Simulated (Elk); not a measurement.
Elk run on KI (I4mm, 2 atoms in the cell): self-consistent single point.

Method: LDA (PW92), all-electron FP-LAPW, Elk's shipped species files, APW+lo basis with extra local orbitals run with Elk.

```xyz
2
Lattice="0.0000 3.5173 3.5173 3.5173 0.0000 3.5173 3.5173 3.5173 0.0000" Properties=species:S:1:pos:R:3 pbc="T T T"
K      0.0000     0.0000     0.0500
I      3.5173     3.5173     3.5173
```

Reference input (self-consistent single point, DFT, LDA (PW92), all-electron FP-LAPW, Elk's shipped species files, APW+lo basis with extra local orbitals): rgkmax = 7.5; swidth = 0.00183747 Ha; ngridk = 3 3 3; gmaxvr = 16 1/bohr; nxlo = 2; lorbcnd = true; lmaxi = 3; maxscl = 100. This run's input differs from it in these lines:

```diff
@@ -42,3 +42,3 @@
 ngridk
-  3 3 3
+  7 7 7
```

Log, with long lists cut:

```
│ Self-consistent loop started │
│ Loop number : 1 │
 total energy                :     -7721.68396791
│ Loop number : 2 │
 total energy                :     -7721.58609284
RMS change in Kohn-Sham potential (target) :   0.6326396800E-01 (  0.1000000000E-05)
Absolute change in total energy (target)   :   0.9787506619E-01 (  0.1000000000E-03)
│ Loop number : 3 │
 total energy                :     -7720.87029971
RMS change in Kohn-Sham potential (target) :   0.5740077540E-01 (  0.1000000000E-05)
Absolute change in total energy (target)   :   0.7402618997     (  0.1000000000E-03)
│ Loop number : 4 │
   [... lines left out ...]
Absolute change in total energy (target)   :   0.9820943596E-03 (  0.1000000000E-03)
│ Loop number : 13 │
 total energy                :     -7714.00866836
RMS change in Kohn-Sham potential (target) :   0.1064042855E-06 (  0.1000000000E-05)
Absolute change in total energy (target)   :   0.2159283558E-03 (  0.1000000000E-03)
│ Loop number : 14 │
 total energy                :     -7714.00867441
RMS change in Kohn-Sham potential (target) :   0.3023855849E-07 (  0.1000000000E-05)
Absolute change in total energy (target)   :   0.4792745040E-04 (  0.1000000000E-03)
Convergence targets achieved

│ Loop number : 15 │

Energies :
 Fermi                       :     0.405165763236E-01
 total energy                :     -7714.00867494

Density of states at Fermi energy :   0.5459018087E-07
 (states/Hartree/unit cell)

Estimated indirect band gap :   0.1339383230
 from k-point      1 to k-point      1
Estimated direct band gap   :   0.1339383230
 at k-point      1

Charges :
 core                        :    46.00000000
 valence                     :    26.00000000
 interstitial                :    3.451189590
 muffin-tins (core leakage)
  species :    1 (K)
   atom    1                 :    17.57428032     (  0.1158290690E-06)
  species :    2 (I)
   atom    1                 :    50.97453009     (  0.2052668022E-03)
 total in muffin-tins        :    68.54881041
 total calculated charge     :    72.00154458
 total charge                :    72.00000000
 error                       :   0.1544580769E-02

│ Self-consistent loop stopped │
```

The run converged in 15 iterations. The count includes the last loop, which Elk runs after its targets are met. Against the reference run the free energy goes down by 5.4 meV/atom and the gap on the mesh moves little (3.638 to 3.645 eV).

The starting cell has typed, rounded lattice constants, without a prior relaxation at this level. Its lattice was rescaled by up to half a per cent. One atom was moved a little off its site on purpose. Spin-orbit coupling is off. Values depend on the basis (sphere radii, cutoffs, local orbitals), which need not be converged.
